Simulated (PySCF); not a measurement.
A structure optimised at TPSSh-D3(BJ)/def2-SVP, used in a PySCF frequency run:

```xyz
9

O     -1.3133     1.6150     0.0000
C     -0.4240     0.8037     0.0000
C      1.1218     0.9379     0.0000
O      1.2767    -0.5157     0.0000
B     -0.0731    -0.7878     0.0000
O     -0.6313    -2.0121     0.0000
H      1.5599     1.3900     0.9047
H      1.5599     1.3900    -0.9047
H     -1.5987    -1.9891     0.0000
```

Problem. Write its SMILES, formula and point group.

Solution. O=C1COB1O, C2H3BO3, Cs

Problem. What are its rotational constants (standard atomic weights)?

Solution. 5.9068, 3.4563, 2.2119 GHz
